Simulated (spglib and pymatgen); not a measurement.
Space group P-1 (No. 2); a = 7.832 Å, b = 9.524 Å, c = 10.386 Å, α = 111.19°, β = 108.06°, γ = 98.31°

```
atom  site  symmetry       x       y       z
----  ----  --------  ------  ------  ------
Zr      2i         1  0.3757  0.1093  0.1092
Zr      2i         1  0.1133  0.3883  0.3819
Te      2i         1  0.7407  0.4906  0.2055
Te      2i         1  0.0115  0.2642  0.0021
Te      2i         1  0.2130  0.0230  0.7369
Te      2i         1  0.5228  0.2377  0.5314
Cl      2i         1  0.1030  0.8834  0.3711
Cl      2i         1  0.3658  0.6069  0.1052
O       2i         1  0.4940  0.1435  0.3314
O       2i         1  0.3319  0.3344  0.5121
O       2i         1  0.4091  0.0051  0.8907
O       2i         1  0.1698  0.1293  0.9169
O       2i         1  0.9248  0.3843  0.1679
O       2i         1  0.1812  0.2560  0.1769
O       2i         1  0.1141  0.4970  0.6017
O       2i         1  0.2834  0.5865  0.4088
O       2i         1  0.5516  0.3196  0.1564
O       2i         1  0.1777  0.9139  0.0587
O       2i         1  0.9377  0.1747  0.3280
```

Task: Expand the sites to the full conventional cell.

Result: 38 atoms, in fractional coordinates:

| atom | x | y | z |
|---|---|---|---|
| Zr | 0.3757 | 0.1093 | 0.1092 |
| Zr | 0.6243 | 0.8907 | 0.8908 |
| Zr | 0.1133 | 0.3883 | 0.3819 |
| Zr | 0.8867 | 0.6117 | 0.6181 |
| Te | 0.2593 | 0.5094 | 0.7945 |
| Te | 0.7407 | 0.4906 | 0.2055 |
| Te | 0.0115 | 0.2642 | 0.0021 |
| Te | 0.9885 | 0.7358 | 0.9979 |
| Te | 0.2130 | 0.0230 | 0.7369 |
| Te | 0.7870 | 0.9770 | 0.2631 |
| Te | 0.4772 | 0.7623 | 0.4686 |
| Te | 0.5228 | 0.2377 | 0.5314 |
| Cl | 0.1030 | 0.8834 | 0.3711 |
| Cl | 0.8970 | 0.1166 | 0.6289 |
| Cl | 0.3658 | 0.6069 | 0.1052 |
| Cl | 0.6342 | 0.3931 | 0.8948 |
| O | 0.4940 | 0.1435 | 0.3314 |
| O | 0.5060 | 0.8565 | 0.6686 |
| O | 0.3319 | 0.3344 | 0.5121 |
| O | 0.6681 | 0.6656 | 0.4879 |
| O | 0.4091 | 0.0051 | 0.8907 |
| O | 0.5909 | 0.9949 | 0.1093 |
| O | 0.1698 | 0.1293 | 0.9169 |
| O | 0.8302 | 0.8707 | 0.0831 |
| O | 0.0752 | 0.6157 | 0.8321 |
| O | 0.9248 | 0.3843 | 0.1679 |
| O | 0.1812 | 0.2560 | 0.1769 |
| O | 0.8188 | 0.7440 | 0.8231 |
| O | 0.1141 | 0.4970 | 0.6017 |
| O | 0.8859 | 0.5030 | 0.3983 |
| O | 0.2834 | 0.5865 | 0.4088 |
| O | 0.7166 | 0.4135 | 0.5912 |
| O | 0.4484 | 0.6804 | 0.8436 |
| O | 0.5516 | 0.3196 | 0.1564 |
| O | 0.1777 | 0.9139 | 0.0587 |
| O | 0.8223 | 0.0861 | 0.9413 |
| O | 0.0623 | 0.8253 | 0.6720 |
| O | 0.9377 | 0.1747 | 0.3280 |

Structure: Materials Project mp-1202980, relaxed with DFT. By spglib and pymatgen, symprec 0.01 Å.
